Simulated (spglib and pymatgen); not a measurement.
# Nd(ErS$_{2}$)$_{3}$ in P2₁/m

Space group P2₁/m (No. 11); a = 10.9871 Å, b = 3.9509 Å, c = 11.2540 Å, α = γ = 90.00°, β = 108.84°

```
atom  site  symmetry       x       y       z
----  ----  --------  ------  ------  ------
Nd      2e         m  0.5486  0.7500  0.1948
Er      2e         m  0.1795  0.7500  0.0019
Er      2e         m  0.0595  0.2500  0.6671
Er      2e         m  0.3385  0.2500  0.4131
S       2e         m  0.0223  0.2500  0.8878
S       2e         m  0.3028  0.7500  0.2514
S       2e         m  0.1050  0.2500  0.4408
S       2e         m  0.5817  0.2500  0.4069
S       2e         m  0.7651  0.2500  0.2276
S       2e         m  0.3811  0.2500  0.0364
```

What layers does a cut along (010) meet, and what is the surface unit cell?

Surface mesh 10.987 Å × 11.254 Å, angle 108.8°, area 117.03 Å². The stacking repeats (up to a lateral shift) every 3.951 Å. Layers (atoms within 0.1 Å grouped), per mesh:

```csv
layer,height (Å),atoms,gap to next (Å)
1,0.00,Er3 Nd S6,1.98
2,1.98,Er3 Nd S6,1.98
```

Coordinates from mp-1189069 of the Materials Project (computed, not measured). By spglib and pymatgen, symprec 0.01 Å.
